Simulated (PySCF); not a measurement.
Vertical excitations of a molecule C3H8ClFSi from PySCF 2.14.0 with TDDFT-M06-2X/def2-SVPD, as energy in eV (oscillator strength): 7.26 (0.001), 7.38 (0.001), 8.00 (0.017), 8.22 (0.007), 8.32 (0.045), 8.41 (0.012), 8.44 (0.005), 8.56 (0.008), 8.77 (0.088), 8.92 (0.012). Lowest triplet (TDA): 6.74 eV. Coordinates come from a ωB97X-D3(BJ)/def2-SVP optimisation. The values are those of a single conformer.

Pick the molecule that these values belong to.
A) C[C@H](CCl)[SiH2]F
B) CC[Si@H](Cl)CF
C) C[Si@H](F)CCCl
D) C[C@@H](F)C[SiH2]Cl

C, C[Si@H](F)CCCl
